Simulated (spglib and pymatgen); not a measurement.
Space group Pnma (No. 62); a = 6.809 Å, b = 4.235 Å, c = 17.827 Å, α = β = γ = 90.00°

| atom | site | symmetry | x | y | z |
|---|---|---|---|---|---|
| Tb | 4c | .m. | 0.1692 | 0.2500 | 0.2042 |
| Tb | 4c | .m. | 0.1716 | 0.2500 | 0.4148 |
| Al | 4c | .m. | 0.0503 | 0.7500 | 0.0646 |
| Ge | 4c | .m. | 0.2484 | 0.2500 | 0.0346 |
| Ge | 4c | .m. | 0.1447 | 0.2500 | 0.8117 |
| Ge | 4c | .m. | 0.0333 | 0.2500 | 0.6728 |

**Question.** Do the factor-group analysis of the Γ-point phonons.

**Answer.** Point group mmm, 24 atoms in the primitive cell, 72 modes. Γ = 12Ag + 6B1g + 12B2g + 6B3g + 6Au + 12B1u + 6B2u + 12B3u. Acoustic: B1u + B2u + B3u. IR active: 11B1u + 5B2u + 11B3u. Raman active: 12Ag + 6B1g + 12B2g + 6B3g. Silent: 6Au. (Labels as in phonopy's character tables, standard setting.)

**Question.** Can this crystal be polar, piezoelectric or chiral, and how many independent tensor components has it?

**Answer.** 
```
Item                                                                                   Result
------------------------  -------------------------------------------------------------------
Point group                                                                               mmm
Centre of inversion                                                                       yes
Chiral (Sohncke) group                                                                     no
Spontaneous polarisation                                                            forbidden
Dielectric tensor                                       3 independent; non-zero ε11, ε22, ε33
Piezoelectric tensor                                                                 all zero
Elastic tensor            9 independent; non-zero C11, C12, C13, C22, C23, C33, C44, C55, C66
```

(Cartesian frame: a along x, b in the xy plane; Voigt indices.)

The structure is the DFT-relaxed one (GGA, GGA+U or r2SCAN) of Materials Project entry mp-571381. Analysis: spglib and pymatgen, 0.01 Å.
